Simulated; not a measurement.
One start relaxed at several levels (unnamed code in def2-TZVP; the program runs unrestricted): Al(Me)2(NH3), multiplicity 4.

```xyz
13

Al     0.6860     0.1312     0.8492
C      1.3583     0.9929    -0.8782
H      2.2818     0.4870    -1.2445
H      1.6622     2.0411    -0.6804
H      0.6438     1.0633    -1.7206
C     -1.2863     0.5736     1.3713
H     -1.9136    -0.3409     1.5266
H     -1.8068     1.1818     0.6089
H     -1.3271     1.1464     2.3048
N      0.0178    -1.6440    -0.3858
H     -0.6754    -1.2312    -0.9865
H     -0.4223    -2.3911     0.1440
H      0.7815    -2.0100    -0.9088
```
Charge 0, spin multiplicity 4.

Bonds are judged by distance (1.2 times the sum of covalent radii, 1.32 for bridging hydrogen, 1.5 where pieces are held stiffly; atoms across a flat four-ring of two O, N, S or halogen bridges, and doubly bridged s-block atoms, are not joined).

The multiplicity alone is fixed; the levels may sit in different spatial states.

| level | first stationary point | lowering from it (kcal/mol) | final structure | point group | Al–C bonds (Å) | C–H bonds (Å) | N–H bonds (Å) | lowest mode (cm⁻¹) | rough cost (core-s, shared machine) |
|---|---|---|---|---|---|---|---|---|---|
| PBE | not proven a minimum (small imaginary modes left: 13i cm⁻¹) | 0.0 | complex of CH6AlN + CH3 (closest contact H···H 3.0 Å) | C1 | 2.009 | 1.088 to 1.101 | 1.024 to 1.025 | 13i | 1000 |
| r2SCAN | minimum of the loosely bound pieces | 0.0 | complex of CH6AlN + CH3 (closest contact H···H 3.2 Å) | C1 | 1.993 | 1.080 to 1.095 | 1.016 to 1.017 | 28 | 2000 |
| B3LYP (VWN5) | very flat minimum (lowest mode 3i cm⁻¹; its symmetry is not resolved) | 0.0 | separated CH6AlN + CH3 (closest contact H···H 3.8 Å) | C1 | 2.005 | 1.079 to 1.093 | 1.017 | 3i | 1000 |
| PBE0 | minimum of the loosely bound pieces | 0.0 | ? | C1 | ? | ? | ? | 31 | 800 |

Task: Estimate the withheld PBE0 entries.

Result: 
- PBE0, final structure: complex of C2H6Al + H3N (closest contact H···N 2.5 Å), N.[CH3][Al][CH3]
- PBE0, Al–C bonds (Å): 2.111 to 2.198
- PBE0, C–H bonds (Å): 1.084 to 1.093
- PBE0, N–H bonds (Å): 1.013 to 1.018

At the end point <S²> = 3.76. Which piece holds the spin is not read from the run. Distances between the pieces and their soft modes are only loosely converged.
PBE: At this level the state lies 87.1 kcal/mol above the end found at multiplicity 2.
r2SCAN: At this level the state lies 84.1 kcal/mol above the end found at multiplicity 2.
B3LYP (VWN5): At this level the state lies 86.7 kcal/mol above the end found at multiplicity 2.
PBE0: At this level the state lies 101.6 kcal/mol above the end found at multiplicity 2.
